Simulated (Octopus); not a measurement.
## isobutene (C4H8): dipole polarisability

SMILES: CC(=C)C
```xyz
12

C     -1.0186     0.0007    -1.2536
C     -0.2256     0.0000    -0.0001
C     -1.0162    -0.0006     1.2548
C      1.1031     0.0001    -0.0014
H     -1.6805     0.8816    -1.2990
H     -1.6780    -0.8822    -1.3001
H     -0.3792     0.0040    -2.1455
H     -1.6754     0.8824     1.3030
H     -0.3751    -0.0041     2.1455
H     -1.6782    -0.8816     1.3014
H      1.6717    -0.0004     0.9303
H      1.6700     0.0004    -0.9341
```
The geometry was relaxed with LDA in Octopus (forces under 0.06 eV/Å on a finer grid). It is a stationary point with the symmetry of its GFN2-xTB start, without a frequency check.

Level: Sternheimer linear response, adiabatic LDA. Code: Octopus 16.4. Numerical set-up: grid spacing 0.19 Å, spheres of 5 Å around the atoms; Troullier-Martins for C H.

Task: What static polarisability tensor (Å³) results?

Result: 
```
9.85  0.00  0.00
0.00  6.41  0.00
0.00  0.00  8.27
```
Mean 8.17 Å³ = 55.2 bohr³.

Task: How does the mean change with photon energy below the first excitation?

Result: 8.47 Å³ at 2.10 eV (+3.6 %).

Task: And the first hyperpolarisability β∥ along the dipole moment, in atomic units (Taylor convention, β∥ = (1/5) Σᵢ (βzii + βizi + βiiz) with z along the dipole)?

Result: static 17. No wider box was run for it, and β converges more slowly with the radius than α.

In a box wider by 1.5 Å the mean becomes 8.18 Å³.
